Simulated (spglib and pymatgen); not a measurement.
## Ti₃CoS₆: a form to analyse

The cell below is in an arbitrary setting: basis, origin, orientation and order of atoms are not standard.

```
CELL_PARAMETERS angstrom
     -5.38470     0.26922     3.86186
      6.87584    -2.87808   -15.35280
     -4.28487    -3.88278    -1.19113
ATOMIC_POSITIONS crystal
  Co 0.82558 0.86096 0.72518
  S  0.81453 0.27307 0.06394
  S  0.83142 0.94536 0.05289
  S  0.83080 0.61182 0.05872
  S  0.81975 0.77656 0.39748
  S  0.82037 0.11010 0.39164
  S  0.83664 0.44886 0.38643
  Ti 0.82558 0.36096 0.72518
  Ti 0.82558 0.02993 0.72518
  Ti 0.82558 0.69200 0.72518
```

### Question
Find the space group, the conventional cell and the occupied Wyckoff positions.

### Answer
Trigonal, point group -3, Pearson symbol hR10; the primitive cell holds 10 atoms. Sites, in one of the equivalent choices of origin:

Space group R-3, hexagonal axes (No. 148); a = b = 5.9038 Å, c = 17.0666 Å, α = β = 90.00°, γ = 120.00°

```json
[
 {"atom": "Ti", "site": "3b", "symmetry": "-3.", "x": "0.0000", "y": "0.0000", "z": "0.5000"},
 {"atom": "Ti", "site": "6c", "symmetry": "3.", "x": "0.0000", "y": "0.0000", "z": "0.1690"},
 {"atom": "Co", "site": "3a", "symmetry": "-3.", "x": "0.0000", "y": "0.0000", "z": "0.0000"},
 {"atom": "S", "site": "18f", "symmetry": "1", "x": "0.0019", "y": "0.3316", "z": "0.0825"}
]
```

The structure is the DFT-relaxed one (GGA, GGA+U or r2SCAN) of Materials Project entry mp-1217185. By spglib and pymatgen, symprec 0.01 Å.
